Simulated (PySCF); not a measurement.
Gas-phase reaction: (CH3)2SiH2 + 4 C2H3 (vinyl) ⇌ Si(CH3)4 + 2 C3H4 (propyne)

Method: PySCF energies plus ideal-gas RRHO corrections (1 bar). † marks an energy on the PBE0/def2-TZVP geometry and frequencies. Open shells (unrestricted): C2H3 (vinyl) (multiplicity 2); the rest are closed-shell singlets. B3LYP is the form with VWN-RPA correlation. The harmonic model lacks anharmonicity and excited electronic states, which grow with temperature; levels with a mode under 35 cm⁻¹ are left out. Internal rotation in (CH3)2SiH2, Si(CH3)4 is treated as a harmonic vibration of one conformer, which makes the entropy rough.

```csv
level,"ΔE electronic, kJ","ΔH°(298 K), kJ","ΔS°(298 K), J/K","ΔG°(2000 K), kJ"
B3LYP/def2-TZVP†,-916,-865,-382,-124
BLYP/def2-TZVP†,-889,-838,-382,-97
M06-2X/def2-TZVP†,-996,-946,-382,-205
PBE/def2-TZVP†,-949,-898,-382,-157
r2SCAN/def2-TZVP†,-916,-865,-382,-124
```
ΔH° is lowest at M06-2X/def2-TZVP† and highest at BLYP/def2-TZVP†. No reference value is set beside these.
